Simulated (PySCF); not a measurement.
Gas-phase reaction: 2 InH + 6 F ⇌ 2 InF3 + H2

Method: PySCF energies (xtb for GFN2) plus ideal-gas RRHO corrections (1 bar). † marks an energy on the PBE0/def2-TZVP geometry and frequencies; other levels use their own. MP2 and CCSD(T) freeze the core. Open shells (unrestricted): F (multiplicity 2, electronic degeneracy 6); the rest are closed-shell singlets. GFN2 has no spin-polarisation term. Spin-orbit splitting is ignored; it lowers the true energy and changes the entropy of F. In: scalar-relativistic def2 core potential, no spin-orbit coupling. InH: computed as isolated molecules; such fragments, hydroxides, amides, oligomers or adducts are transient or little studied in the gas. MP2 isn't extrapolated to the basis-set limit; its ΔH°(298 K) is -2365.0 kJ in def2-SVP and -2445.4 kJ in def2-TZVPP. CCSD(T) isn't extrapolated to the basis-set limit; its ΔH°(298 K) is -2145.4 kJ in def2-SVP and -2264.1 kJ in def2-TZVPP. The harmonic model lacks anharmonicity and excited electronic states, which grow with temperature; levels with a mode under 35 cm⁻¹ are left out.

| level | ΔE electronic, kJ | ΔH°(298 K), kJ | ΔS°(298 K), J/K | ΔG°(2000 K), kJ |
|---|---|---|---|---|
| BLYP/def2-TZVP† | -2352 | -2330 | -628 | -1064 |
| CCSD(T)/def2-SVP† | -2168 | -2145 | -628 | -880 |
| GFN2-xTB | -2109 | -2093 | -584 | -924 |
| HF/def2-TZVP† | -1538 | -1515 | -628 | -250 |
| MP2/def2-SVP† | -2388 | -2365 | -628 | -1099 |
| MP2/def2-TZVPP† | -2468 | -2445 | -628 | -1180 |
| PBE0/def2-SVP† | -2214 | -2191 | -628 | -926 |
| ωB97M-V/def2-TZVP† | -2350 | -2327 | -628 | -1061 |
| ωB97X-V/def2-TZVP† | -2374 | -2351 | -628 | -1085 |
ΔH° is lowest at MP2/def2-TZVPP† and highest at HF/def2-TZVP†. No reference value is set beside these.
